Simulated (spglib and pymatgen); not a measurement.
Total pair distribution g(r) of the ideal crystal, all pairs weighted alike, broadened by a Gaussian of σ = 0.08 Å:

```
r (Å) | g(r)
      2.1 |  0.00
      2.2 |  0.01
      2.3 | # 0.18
      2.4 | ########## 1.39
      2.5 | ################### 2.65
      2.6 | ############## 1.87
      2.7 | ####### 0.97
      2.8 | ####### 0.95
      2.9 | ################## 2.51
      3.0 | ############################## 4.09
      3.1 | ################# 2.35
      3.2 | ####### 0.93
      3.3 | ## 0.29
      3.4 | ## 0.28
      3.5 | #### 0.58
      3.6 | ### 0.43
      3.7 | ##### 0.68
      3.8 | ####### 0.95
      3.9 | ##### 0.63
      4.0 | ### 0.48
      4.1 | #### 0.52
      4.2 | ### 0.45
      4.3 | ## 0.25
      4.4 | #### 0.59
      4.5 | ############ 1.57
      4.6 | ############ 1.68
      4.7 | ######## 1.12
      4.8 | ######### 1.21
      4.9 | ######### 1.17
      5.0 | ####### 0.97
      5.1 | ######## 1.09
      5.2 | ########## 1.38
      5.3 | ########## 1.33
      5.4 | ####### 0.94
      5.5 | ########### 1.48
      5.6 | ######### 1.26
      5.7 | #### 0.58
      5.8 | ##### 0.63
      5.9 | ######## 1.05
      6.0 | ######## 1.07
```

Q: Which structure gives this pair distribution?
(A) Nd(SiPd)2, I4/mmm (No. 139), a = b = 4.2209 Å, c = 9.9369 Å, α = β = γ = 90.00°
(B) Ho(SiPd)2, I4/mmm (No. 139), a = b = 4.1171 Å, c = 9.9296 Å, α = β = γ = 90.00°
(C) DySiPd2, Pnma (No. 62), a = 7.3101 Å, b = 6.9301 Å, c = 5.5153 Å, α = β = γ = 90.00°
(D) Pr(SiPd)2, I4/mmm (No. 139), a = b = 4.2417 Å, c = 9.9491 Å, α = β = γ = 90.00°

A: C, DySiPd2, Pnma (No. 62), a = 7.3101 Å, b = 6.9301 Å, c = 5.5153 Å, α = β = γ = 90.00°

Other candidates: Pr(SiPd)2, DFT-relaxed, Materials Project mp-3278; Nd(SiPd)2, DFT-relaxed, Materials Project mp-4323; Ho(SiPd)2, DFT-relaxed, Materials Project mp-4148.

Structure: Materials Project mp-1105784, relaxed with DFT. By spglib and pymatgen, symprec 0.01 Å.
